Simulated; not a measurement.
# Bethe-Salpeter calculation for Si3N4 (I-43d)

How strongly are electron and hole bound in Si3N4 (I-43d), and what does that do to ε₂?

Main program and level: unnamed code; G0W0 and the Bethe-Salpeter equation on PBE, plane waves, PAW.

## 1. Set-up

It takes space group I-43d (No. 220, cubic). The conventional cell has a = 6.475 Å, b = 6.475 Å, c = 6.475 Å, α = 90.00°, β = 90.00°, γ = 90.00°. Nearest to Si lie 4 N at 1.75 Å. N has 3 Si at 1.75 Å nearest. Farther neighbours and most contacts between anions are not listed.

As a file:

```
Si N
1.0
    -3.23735    3.23735    3.23735
     3.23735   -3.23735    3.23735
     3.23735    3.23735   -3.23735
Si N
6 8
Direct
  0.25000 0.12500 0.87500
  0.87500 0.25000 0.12500
  0.75000 0.37500 0.62500
  0.62500 0.75000 0.37500
  0.12500 0.87500 0.25000
  0.37500 0.62500 0.75000
  0.56280 0.56280 0.56280
  0.43720 0.50000 0.00000
  0.50000 0.00000 0.93720
  0.00000 0.43720 0.50000
  0.93720 0.50000 0.00000
  0.06280 0.06280 0.06280
  0.00000 0.93720 0.50000
  0.50000 0.00000 0.43720
```

The cell and positions come from the Crystallography Open Database and are kept as given unless a step says otherwise. This is not the form that Si3N4 usually takes at ambient conditions. The default PAW set here is soft_2. Its files were made with PBE.

## 2. The shift of the conduction bands

G0W0 replaces the xc potential by the self-energy, built once from these orbitals. Only a window of levels is corrected, while the sums run over the empty bands that the input names.

This step: G0W0 on PBE, plane waves, PAW.

Input file input.yaml:

```yaml
crystal:
  lattice:
    - [-3.23735, 3.23735, 3.23735]
    - [3.23735, -3.23735, 3.23735]
    - [3.23735, 3.23735, -3.23735]
  atoms:
    - { symbol: Si, position: [0.25, 0.125, 0.875] }
    - { symbol: Si, position: [0.875, 0.25, 0.125] }
    - { symbol: Si, position: [0.75, 0.375, 0.625] }
    - { symbol: Si, position: [0.625, 0.75, 0.375] }
    - { symbol: Si, position: [0.125, 0.875, 0.25] }
    - { symbol: Si, position: [0.375, 0.625, 0.75] }
    - { symbol: "N", position: [0.5628, 0.5628, 0.5628] }
    - { symbol: "N", position: [0.4372, 0.5, 0.0] }
    - { symbol: "N", position: [0.5, 0.0, 0.9372] }
    - { symbol: "N", position: [0.0, 0.4372, 0.5] }
    - { symbol: "N", position: [0.9372, 0.5, 0.0] }
    - { symbol: "N", position: [0.0628, 0.0628, 0.0628] }
    - { symbol: "N", position: [0.0, 0.9372, 0.5] }
    - { symbol: "N", position: [0.5, 0.0, 0.4372] }
kpoints:
  mp_grid: { grid: [4, 4, 4] }
hamiltonian:
  xc: pbe
scf:
  occupations: { method: fixed }
gw:
  n_empty_bands: 566
  ecut_chi: 150.0
  qp_bands: [v4, c4]
  qp_kpoints: band_edges
  screening: { model: contour_deformation }
```

Run with:

```bash
$ dft run input.yaml --threads 3 --pin off --max-ram 64512MiB --backend cuda --events-out ev --progress --plain --runs-dir out --devices 1 --max-vram 24GiB  # rebuilt from the run's record
```

Numbers of over 12 decimals in the logs are rounded to 6 here.

Log:

```text
GPUs: using 1 of 1 available (devices: 1).
Engine: dft, x86_64-unknown-linux-gnu
Pseudopotentials: kind: paw
Pseudopotential: Si, paw, valence charge 4, recommended cutoff 420 eV (normal), Si.paw
Pseudopotential: N, paw, valence charge 5, recommended cutoff 420 eV (normal), N.paw
Functional definition: PBE
  parameter kappa = 0.804
  parameter beta = 0.066725
  exchange = pbe_x(kappa = kappa, mu = beta*pi^2/3)
  correlation = pbe_c(beta = beta)
device memory: the entry about to start is reckoned to put 2.5 GiB on a device that reports 67.1 GiB free (of which the cap on the GPU budget leaves the run 24.0 GiB)
GPU FFT provider: cuFFT
GPU libraries: cuBLAS 13.8.1, cuFFT 12.4.0, cuSOLVER 12.3.2
Crystal: 14 atoms, lattice volume = 135.715 Å³
Basis set: ecut = 420 eV, 2659 PW (Γ)
Bands: 46, of which v1, the nominal top of the filled ones, is band 32 counted from 1 (31 counted from 0)
Symmetry: 24 space group operations
Space group: I-43d (ITA 220), of the structure as read, at distance tolerance 5.1e-5 Å
k-points: 8 of 64 (time reversal used)
Non-local potential: Si, projectors of the file, l = 0: 2, l = 1: 2, l = 2: 2
Non-local potential: N, projectors of the file, l = 0: 2, l = 1: 2, l = 2: 1
PAW form: soft (Blöchl's): semilocal exchange-correlation on the pseudo side does not see the compensation charge
PAW one-centre angular grid: Si, 110 points (default); XC on 64 Gauss nodes
PAW one-centre angular grid: N, 110 points (default); XC on 64 Gauss nodes
Initial density: superposition of atomic densities (neutral atoms: chi_scale 0, normalization atom), corrected by the library's trained network
[...]
k-point 7: bands = [... 28 lower, 7.4286, 7.4286, 8.1362, 8.1362, 14.7482, 14.7482, 14.7482, 14.7482, ... 10 higher]
--- G₀W₀: contour deformation, 6 samples at zero and on the imaginary axis and 2 off it, 64 q-points, 566 empty bands' worth ---
  eigenvalues of the whole cell's RPA ε∞ on this k-mesh (on a slab, of 1 + 4πα/V) = 4.4350, 4.4350, 4.4350; static W/v taken at q = 0 is 0.225480
  bands read: the sum over 598 bands ends inside a degenerate multiplet in 3 slots, whose members it reads at an even weight; the widest, k=7: bands 597 to 602 (counted from 1) at 2/6 each
  gw.qp_kpoints: band_edges: 8 of 8 stored k-points solved, in 1 pass; an edge of the gap read off the rows below is read off those points alone
    ik  band        ε_KS         Σx   Σc(E_QP)       V_xc       Z   E_QP_lin       E_QP  E_QP is
     0    29      9.1737   -21.7002     3.1861   -17.6385  0.7870     8.2916     8.2981  root
     0    30      9.1737   -21.7002     3.1861   -17.6385  0.7870     8.2916     8.2981  root
     0    31      9.1737   -21.7002     3.1861   -17.6385  0.7870     8.2916     8.2981  root
     0    32      9.2698   -21.7840     3.2696   -17.6235  0.7866     8.3723     8.3789  root
     0    33     13.9743    -6.8365    -4.4267   -11.8935  0.8316    14.6071    14.6045  root
     0    34     13.9743    -6.8365    -4.4267   -11.8935  0.8316    14.6071    14.6045  root
     0    35     14.0008   -11.1161    -4.5060   -16.5096  0.8140    14.8935    14.8883  root
     0    36     14.0036    -8.7910    -4.4319   -14.0050  0.8234    14.7898    14.7858  root
[...]
7    33     14.7482    -6.8128    -4.6263   -12.0995  0.8274    15.4116    15.4085  root
     7    34     14.7482    -6.8128    -4.6263   -12.0995  0.8274    15.4116    15.4085  root
     7    35     14.7482    -6.8128    -4.6263   -12.0995  0.8274    15.4116    15.4085  root
     7    36     14.7482    -6.8128    -4.6263   -12.0995  0.8274    15.4116    15.4085  root
[key lines of the parts left out:]
SCF converged after 6 iterations
Free energy (F): -6900.412682 eV
Fermi energy:    9.319223 eV
```

Wall time 23 s (1 × NVIDIA H100 80GB HBM3 (shared by 3 runs) with 3 threads of AMD EPYC 7R13 (Zen 3), shared host); peak memory 2.3 GiB.

In the SCF lines HF is the Harris–Foulkes energy and dr2 the Hartree energy of the density residual, in eV; the loop may stop once dr2 is under the threshold and the program's other checks hold. Hψ counts applications of the Hamiltonian.

This step gave:

| Property | Result |
| --- | --- |
| bands summed | 598 |
| RPA ε∞ on this mesh (eigenvalues) | 4.435, 4.435, 4.435 |
| plane waves in the screening matrix | 555 |
| q-points in the mesh | 64 |
| G0W0 gap on the mesh | 5.573 eV |
| k of the valence top | 0, 0, -0.5 |
| k of the conduction bottom | 0.25, 0.25, -0.25 |
| starting gap on the mesh | 4.126 eV |
| Z at the valence top | 0.7869 |
| Z at the conduction bottom | 0.8349 |
| least direct G0W0 gap on the computed points | 5.822 eV |

The gap on the mesh goes from 4.13 eV to 5.57 eV, a correction of +1.45 eV. Between the two edge states, bare exchange in place of the xc potential would open the gap by 9.02 eV, and correlation takes back 7.58 eV.

The least gap on the mesh changes by +1.447 eV; this is taken as a rigid shift (scissors) of the empty bands in the next step. The least direct G0W0 gap computed here is 5.822 eV, against 5.737 eV with the rigid shift.

## 3. The Bethe-Salpeter equation

Light makes an electron and a hole together. The Bethe-Salpeter equation adds their screened attraction and their exchange, in a window of bands around the gap. The screening is rebuilt for this mesh, statically, with 220 empty bands and 150 eV, which need not match the G0W0 run that gave the shift.

This step: Bethe-Salpeter equation with static RPA screening on PBE, plane waves, PAW.

Changes to input.yaml since step 2:

```diff
@@ -27,6 +27,14 @@
 gw:
-  n_empty_bands: 566
-  ecut_chi: 150.0
-  qp_bands: [v4, c4]
-  qp_kpoints: band_edges
-  screening: { model: contour_deformation }
+  n_empty_bands: 220
+  ecut_chi: 150
+  qp_bands: [v1, c1]
+  qp_kpoints: []
+  bse:
+    transition_bands: [v16, c8]
+    qp_source: scissors
+    spin: both
+    broadening: 0.15
+    e_max: 12
+    de: 0.1
+    n_excitons: 12
+    scissors: 1.447
```

Log:

```text
GPUs: using 1 of 1 available (devices: 1).
[...]
GPU FFT provider: cuFFT
GPU libraries: cuBLAS 13.8.1, cuFFT 12.4.0, cuSOLVER 12.3.2
Crystal: 14 atoms, lattice volume = 135.715 Å³
Basis set: ecut = 420 eV, 2659 PW (Γ)
Bands: 46, of which v1, the nominal top of the filled ones, is band 32 counted from 1 (31 counted from 0)
[... 1 set-up line left out ...]
[...]
k-points: 8 of 64 (time reversal used)
[...]
GPU buffer pool allocated for 64000 grid points (all kernels)
[...]
SCF iter   1: F=—  HF=-6900.411869 eV  |F-HF|=—  |Δ(HF+E_count)|=         —  Δρ=2.55e-3  dr2=4.33e-3  ethr=1.77e-3  ⟨swp⟩=5.0  Hψ=1546  notcnv=0  defer=84
[...]
SCF iter   6: F=-6900.412682 eV  HF=-6900.412682 eV  |F-HF|=2.61e-9  |Δ(HF+E_count)|=   2.85e-8  Δρ=1.79e-6  dr2=3.37e-9  ethr=4.91e-11  ⟨swp⟩=10.6  Hψ=1960  notcnv=0
SCF 1 converged in 6 iterations: F = -6900.412682 eV  dr2 = 3.37e-9
[...]
NSCF: frozen V_eff on 8 k-points
[...]
G₀W₀ screening: q 1/8
[... further progress lines ...]
BSE kernel: spin channel 1/2
BSE solve: spin channel 1/2
BSE kernel: spin channel 2/2
BSE solve: spin channel 2/2
SCF converged after 6 iterations
Free energy (F): -6900.412682 eV
[...]
Internal energy: -6900.412682 eV  (E = F + TS)
E sigma→0 (E₀):  -6900.412682 eV
Fermi energy:    9.319223 eV
[...]
--- Band table (eV; the first three rows and the last of 8) ---
  k-point 0: bands = [... 28 lower, 9.1737, 9.1737, 9.1737, 9.2698, 13.9743, 13.9743, 14.0008, 14.0036, ... 10 higher]
  k-point 1: bands = [... 28 lower, 8.4330, 8.7801, 9.2423, 9.2515, 13.5418, 13.6986, 14.4509, 14.8507, ... 10 higher]
  k-point 2: bands = [... 28 lower, 8.0605, 8.0605, 9.3192, 9.3192, 14.3113, 14.3113, 15.2699, 15.2699, ... 10 higher]
  k-point 7: bands = [... 28 lower, 7.4286, 7.4286, 8.1362, 8.1362, 14.7482, 14.7482, 14.7482, 14.7482, ... 10 higher]
--- G₀W₀: static screening alone, 64 q-points, 220 empty bands' worth ---
[...]
no quasiparticle row is asked (gw.qp_kpoints: []): no self-energy is formed
--- BSE, the full Hamiltonian: transition bands 17..40 (1-based), QP source scissors Δ = 1.4470 eV, η = 0.1500 eV ---
  direct gap over the transition bands E_g = 5.7373 eV
  independent-particle ε₂ (isotropic): the first peak in photon energy that reaches 0.5 of the largest value on the photon grid stands at 7.7000 eV
  singlet: D = 8392 transitions (at most N_k N_v N_c = 64·18·12), matrices of 46.95 MB by symmetry, their asymmetry as assembled 2.53e-14
    solver: dense (8392 poles)
    ε₂ (isotropic): the first peak in photon energy that reaches 0.5 of the largest value on the photon grid stands at 7.1000 eV
    lowest excitons Ω (binding E_g − Ω): Ω1 = 5.1589 eV (0.5784 eV) Ω2 = 5.1589 eV (0.5784 eV) Ω3 = 5.1589 eV (0.5784 eV)
  triplet (exchange-off; dark — its exciton energies are the physical product): D = 8392 transitions (at most N_k N_v N_c = 64·18·12), matrices of 46.95 MB by symmetry, their asymmetry as assembled 2.54e-14
    solver: dense (8392 poles)
[...]
```

Run time: 12 s. Hardware: 1 × NVIDIA H100 80GB HBM3 (shared by 3 runs) with 3 threads; peak memory 2 GiB.

bse_excitons.tsv:

```text
# bse excitons: channel = singlet, n_excitons = 12 (ranked ascending in energy_ev)
# transition_bands = [17, 40] (1-based inclusive; [v16, c8]), kernel dimension D = 8392 (at most N_k N_v N_c = 64 x 18 x 12), memory of the matrices that symmetry leaves = 46950752 bytes
# qp_source = scissors, shift_ev = 1.447000
# broadening_ev = 0.150000
# hamiltonian = full (excitation and de-excitation coupled)
# exchange_cutoff = 840.000 eV
# solver = dense
# direct_gap_ev = 5.737321
# matrix_asymmetry = 2.528787e-14
# rank	energy_ev	weight_ang2	binding_ev
1	5.158892	9.944856e-3	0.578429
2	5.158892	9.944856e-3	0.578429
3	5.158892	9.944856e-3	0.578429
4	5.196457	0.000000e0	0.540864
5	5.196457	0.000000e0	0.540864
6	5.196457	0.000000e0	0.540864
7	5.242409	0.000000e0	0.494912
8	5.242409	0.000000e0	0.494912
9	5.267033	0.000000e0	0.470288
10	5.267033	0.000000e0	0.470288
11	5.267033	0.000000e0	0.470288
12	5.285529	0.000000e0	0.451792
```

bse_excitons_triplet.tsv:

```text
# bse excitons: channel = triplet (dark — its exciton energies are the physical product), n_excitons = 12 (ranked ascending in energy_ev)
# transition_bands = [17, 40] (1-based inclusive; [v16, c8]), kernel dimension D = 8392 (at most N_k N_v N_c = 64 x 18 x 12), memory of the matrices that symmetry leaves = 46950752 bytes
# qp_source = scissors, shift_ev = 1.447000
# broadening_ev = 0.150000
# hamiltonian = full (excitation and de-excitation coupled)
# exchange_cutoff = none
# solver = dense
# direct_gap_ev = 5.737321
# matrix_asymmetry = 2.541093e-14
# rank	energy_ev	weight_ang2	binding_ev
1	5.109499	3.476088e-3	0.627822
2	5.109499	3.476088e-3	0.627822
3	5.109499	3.476088e-3	0.627822
4	5.110138	0.000000e0	0.627183
5	5.110138	0.000000e0	0.627183
6	5.110138	0.000000e0	0.627183
7	5.176807	0.000000e0	0.560513
8	5.176807	0.000000e0	0.560513
9	5.209772	0.000000e0	0.527549
10	5.209772	0.000000e0	0.527549
11	5.209772	0.000000e0	0.527549
12	5.225900	0.000000e0	0.511421
```

This step gave:

* RPA ε∞ on this mesh (eigenvalues): 4.430, 4.430, 4.430
* lowest singlet exciton: 5.159 eV
* binding of the lowest state below the direct gap: 0.5784 eV
* direct gap of the transition levels: 5.737 eV
* transitions in the window: 8392
* lowest triplet exciton: 5.109 eV
* triplet binding: 0.6278 eV

The binding is 1.3 times the screened Coulomb term of one mesh cell (0.45 eV), so it is not shown settled.

The lowest singlet stands at 5.159 eV, 0.578 eV under the least direct gap on its mesh.

The ε₂ has structure finer than the step of the table below, so its rows give means over 0.5 eV, whole bins alone (the curve runs from 0 to 12 eV). Peaks (eV: height): BSE xx=yy=zz 7.10: 7.28, 7.90: 6.18, 9.40: 6.71; no interaction, no local fields xx=yy=zz 8.60: 6.00, 10.50: 7.19.

Lorentzian half-width 0.15 eV; transition window only. Limits: finite bands, cutoff and mesh; exciton not shown settled in the k mesh. The ε₂ by photon energy; means over each step:

```
photon energy (eV)  BSE xx=yy=zz  no interaction, no local fields xx=yy=zz
               0.5       0.00478                                   0.00314
               1.0       0.00982                                   0.00640
               1.5        0.0154                                   0.00992
               2.0        0.0220                                    0.0139
               2.5        0.0300                                    0.0185
               3.0        0.0405                                    0.0241
               3.5        0.0552                                    0.0313
               4.0        0.0775                                    0.0409
               4.5         0.117                                    0.0549
               5.0         0.229                                    0.0784
               5.5         0.693                                     0.144
               6.0          1.53                                     0.372
               6.5          2.97                                     0.709
               7.0          5.94                                      1.20
               7.5          4.94                                      2.53
               8.0          5.70                                      4.01
               8.5          4.80                                      5.49
               9.0          5.68                                      4.36
               9.5          5.97                                      4.43
              10.0          4.77                                      5.17
              10.5          3.30                                      6.38
              11.0          2.47                                      5.64
              11.5          1.73                                      4.51
```

## 4. Results

- direct gap of the transition levels: 5.737 eV
- lowest singlet exciton: 5.159 eV (not shown settled in the k mesh)
- binding of the lowest state below the direct gap: 0.578 eV (not shown settled in the k mesh)
- lowest triplet exciton: 5.109 eV (not shown settled in the k mesh)
- BSE settings: 4×4×4 mesh, bands v16 to c8, scissors 1.447 eV, screening to 150 eV, broadening 0.15 eV
- known limits: not at the basis limit

**Reading.** The lowest singlet lies at 5.159 eV, 0.578 eV below the direct gap of 5.737 eV; all 12 listed states are dark or nearly so. The lowest triplet lies 49 meV below the lowest singlet, which need not be its partner. Averaged over the axes and within the window, the tallest peak of ε₂ lies at 10.5 eV without the electron-hole interaction and at 7.1 eV with it (not always the same feature), and its height goes from 7.2 to 7.3; the share of the area under ε₂ that lies below the direct gap goes from 1 % (broadening alone) to 2 %. One cell of this mesh carries a screened Coulomb term of about 0.45 eV (Madelung constant of a cube times e² over ε∞ and the supercell's size), and the binding is 1.3 times that, so this mesh alone does not show it settled. A rigid shift treats all transitions alike. In the G0W0 table the openings from the upper filled bands to the empty bands at the same k run from +1.49 to +1.88 eV (median +1.67), where the shift is +1.45 eV, so peaks stand off by such differences. Screening is static and electronic alone, with no phonons, and the spectrum holds only transitions inside the band window.

[Paths, hosts, dates, memory and timing lines, banners, echoed tables and standing remarks are left out of the program output.]

[Logs are printed without paths, hosts, clocks, repeated set-up lines and the standing remarks that a program may print on its own settings, such as how far it seeks lower states.]

[Runs of the session that timed out or met a known fault of the program may be left out.]

[Cells called generated may have been cut or substituted from an entry of the Crystallography Open Database or the Materials Project.]

[Hosts, paths, dates, database ids (printed as entryN), source tags and the programs' standing remarks are cut or masked in the printed files.]
